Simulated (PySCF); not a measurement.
Gas-phase reaction: 4 AlH3 + 4 C2H2 (acetylene) = 4 AlCH3 + C4H8 (cyclic)

Energies from PySCF (xtb for GFN2), thermal terms from the rigid-rotor harmonic-oscillator model, ideal gas at 1 bar. † marks an energy on the PBE0/def2-TZVP geometry and frequencies; other levels use their own. MP2 freezes the core. 6-31G* has spherical d functions here. All species are closed-shell singlets. AlH3, AlCH3: computed as isolated molecules; such fragments, hydroxides, amides, oligomers or adducts are transient or little studied in the gas. MP2 isn't extrapolated to the basis-set limit; its ΔH°(298 K) is -675.5 kJ in def2-SVP and -672.6 kJ in def2-TZVPP. The harmonic model lacks anharmonicity and excited electronic states, which grow with temperature; levels with a mode under 35 cm⁻¹ are left out.

| level | ΔE electronic, kJ | ΔH°(298 K), kJ | ΔS°(298 K), J/K | ΔG°(1800 K), kJ |
|---|---|---|---|---|
| GFN2-xTB | -41 | 105 | -398 | 910 |
| HF/6-31G* | -806 | -652 | -407 | 162 |
| M06-2X/def2-TZVP† | -920 | -777 | -407 | 35 |
| MP2/def2-TZVPP† | -816 | -673 | -407 | 139 |
| PBE0/def2-QZVP† | -958 | -815 | -407 | -3 |
| PBE0/def2-SVP† | -1010 | -866 | -407 | -55 |
| PBE0/def2-TZVP | -960 | -816 | -407 | -5 |
| r2SCAN/def2-TZVP† | -864 | -720 | -407 | 92 |
| LDA/def2-TZVP† | -1104 | -960 | -407 | -149 |
ΔH° is lowest at LDA/def2-TZVP† and highest at GFN2-xTB. No reference value is set beside these.
